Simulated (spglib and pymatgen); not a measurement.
A powder of HfCr2 is cubic.

Simulated powder pattern, Co Kα, λ = 1.79026 Å (kinematic, ideal powder, no thermal factors, no anomalous dispersion; the 18 strongest lines at most, above 1 %, up to 2θ = 90°):

```csv
2θ (°),I/Imax (%)
25.41,29
42.10,79
49.82,100
52.19,9.8
61.05,2.7
67.22,8.0
76.94,30
82.57,32
```

Question: Index the lines and give the lattice centring and cell parameters.

Answer: With 1/d² = (h² + k² + l²)/a², the values of sin²θ stand in the ratios 3 : 8 : 11 : 12 : 16 : 19 : 24 : 27. Centring F, a = b = c = 7.0492 Å, α = β = γ = 90.00°. Lines: 25.41° (111), 42.10° (220), 49.82° (311), 52.19° (222), 61.05° (400), 67.22° (331), 76.94° (422), 82.57° (511)+(333). The structure behind the pattern has space group Fd-3m, origin choice 1 (No. 227); the lines alone need not fix it.

Structure: Materials Project mp-819, relaxed with DFT. (spglib and pymatgen; tolerance 0.01 Å.)
